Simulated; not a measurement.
This concerns the energy of configuration A over configuration B. The value is E(A) − E(B).

Cell A: a slab of composition Ti18RuN18 built on Ti (hcp, P6₃/mmc) (0001), with 18 atoms on that crystal's sites, 37 atoms, hexagonal cell of 8.82 Å (67.4 Å²), symmetry P3m1 within 0.02 Å, 4.7 Å thick under 16 Å of vacuum, in-plane vectors held at the crystal's; planes from bottom to top: Ti9 | N9 | Ti | Ti8 | N9 | Ru; foreign atoms: three times N bound to 6 Ti at 2.01–2.26 Å; three times N bound to 3 Ti at 1.89–1.92 Å; three times N bound to 3 Ti at 1.88–1.91 Å; three times N bound to 6 Ti at 1.97–2.36 Å; RuN3 bound through Ru to 1 Ti at 2.50 Å; three times N bound to 6 Ti at 1.93–2.30 Å; partly filled levels (a metallic host or states in the gap) with PBE; spin state with PBE: run without spin, k-point mesh 5×5×1.
```
CELL_PARAMETERS angstrom
      8.81874     0.00000     0.00000
     -4.40937     7.63725     0.00000
      0.00000     0.00000    21.04686
ATOMIC_POSITIONS crystal
  Ti 0.11488 0.22411 0.38363
  N  0.99858 0.00142 0.43481
  Ti 0.22198 0.11339 0.50530
  N  0.11309 0.22321 0.54683
  Ti 0.11184 0.55700 0.38634
  N  0.99858 0.33050 0.43481
  Ti 0.22198 0.44192 0.50530
  N  0.10983 0.55298 0.54618
  Ti 0.11184 0.88816 0.38634
  N  0.99577 0.66455 0.43311
  Ti 0.22222 0.77778 0.50927
  N  0.10983 0.89017 0.54618
  Ti 0.44251 0.21835 0.37528
  N  0.33545 0.00423 0.43311
  Ti 0.55808 0.11339 0.50530
  N  0.45222 0.23777 0.54919
  Ti 0.44251 0.55749 0.37528
  N  0.33248 0.33291 0.43041
  Ti 0.55556 0.44444 0.48186
  N  0.45222 0.54778 0.54919
  Ti 0.44300 0.88816 0.38634
  N  0.33545 0.66455 0.43311
  Ti 0.55808 0.77802 0.50530
  N  0.44702 0.89017 0.54618
  Ti 0.77589 0.22411 0.38363
  N  0.66950 0.00142 0.43481
  Ti 0.88889 0.11111 0.50601
  N  0.77679 0.22321 0.54683
  Ti 0.78165 0.55749 0.37528
  N  0.66709 0.33291 0.43041
  Ti 0.88661 0.44192 0.50530
  N  0.76223 0.54778 0.54919
  Ti 0.77589 0.88512 0.38363
  N  0.66709 0.66752 0.43041
  Ti 0.88661 0.77802 0.50530
  N  0.77679 0.88691 0.54683
  Ru 0.55556 0.44444 0.60077
```

Cell B: a slab of composition Ti18RuN18 built on Ti (hcp, P6₃/mmc) (0001), with 18 atoms on that crystal's sites, 37 atoms, hexagonal cell of 8.82 Å (67.4 Å²), symmetry P3m1 within 0.02 Å, 4.5 Å thick under 16 Å of vacuum, in-plane vectors held at the crystal's; planes from bottom to top: Ti9 | N9 | Ti9 | N9 | Ru, its two faces unlike (dipole correction applied); foreign atoms: six times N bound to 6 Ti at 1.97–2.30 Å; RuN3 bound through N to 3 Ti at 1.93–2.06 Å; three times N bound to 3 Ti at 1.89 Å; N bound to 6 Ti at 1.95–2.47 Å; N bound to 6 Ti at 2.04–2.20 Å; three times N bound to 3 Ti at 1.87–1.91 Å and others; partly filled levels (a metallic host or states in the gap) with PBE; spin state with PBE: run without spin, k-point mesh 5×5×1.
```xyz
37
Lattice="8.8187 0.0000 0.0000 -4.4094 7.6372 0.0000 0.0000 0.0000 20.8894" Properties=species:S:1:pos:R:3 pbc="T T T"
Ti     0.0428     1.7219     7.9223
N      0.0017     0.0052     9.1108
Ti     1.4698     0.8099    10.4713
N     -0.0092     1.6918    11.5990
Ti    -1.4209     4.2147     8.0583
N     -1.4645     2.5446     9.1108
Ti    -0.0335     3.4137    10.4713
N     -1.4453     4.2288    11.4461
Ti    -2.9396     6.8451     8.0583
N     -2.9396     5.0915     8.9081
Ti    -1.4422     5.9560    10.6703
N     -2.9396     6.8169    11.4461
Ti     2.8968     1.7219     7.9223
N      2.9379     0.0052     9.1108
Ti     4.4123     0.8469    10.6607
N      2.9488     1.6918    11.5990
Ti     1.4698     4.1935     7.9223
N      1.4698     2.5457     9.1194
Ti     2.9731     3.4137    10.4713
N      1.4698     4.2536    11.5990
Ti     0.0127     6.7960     8.1253
N      0.0037     5.0875     9.1108
Ti     1.4698     5.9434    10.6607
N     -0.0054     6.7856    11.5276
Ti     5.8792     1.6825     8.1253
N      5.8792     0.0000     9.2248
Ti     7.3460     0.8469    10.6607
N      5.8792     1.7034    11.5276
Ti     4.3605     4.2147     8.0583
N      4.4040     2.5446     9.1108
Ti     5.8792     3.3624    10.6703
N      4.3849     4.2288    11.4461
Ti     2.9269     6.7960     8.1253
N      2.9359     5.0875     9.1108
Ti     4.3817     5.9560    10.6703
N      2.9450     6.7856    11.5276
Ru     1.4698     2.5457    12.4273
```

Computed with an electronic-structure code (plane waves, PAW), its PAW set soft_1, cutoff 420 eV, 500 eV for r2SCAN. The structures are at rest with PBE, within the held lattices; other levels are single points on them. Neutral cells; Fermi-Dirac smearing of at most 0.10 eV in the solids, energies taken to zero width. The lattices are those relaxed with PBE or held as stated, so at other levels the solids can be strained, which adds to the spread. Larger cells are relaxed from a start prepared with the learned potential CHGNet, on a coarser mesh till forces fall under 0.03 eV/Å, which some starts already meet. A dispersion term (D3(BJ), or D4 for r2SCAN) was computed beside these levels and is taken off wherever the name lacks it. Space groups of crystals are read within 0.01 Å. Nuclei at rest; no vibrational terms. The structures are the rest points that the relaxations reached, not proven lowest. No Hubbard U is applied. No correction for cell size. Cell A has symmetry P3m1 within 0.02 Å and got no random move, so less symmetric positions, which may lie lower, weren't tried. Cell B has symmetry P3m1 within 0.02 Å and got no random move, so less symmetric positions, which may lie lower, weren't tried.

Task: What value does r2SCAN give?

Result: 0.78 eV for A less B, so B lies lower.

Task: What do the other levels give, and how wide is the spread?

Result: 
```tsv
Functional	value (eV)	less r2SCAN
PBE	0.86	0.08
```

The levels shown span 0.08 eV, from r2SCAN (0.78) to PBE (0.86).

The program is an electronic-structure code.
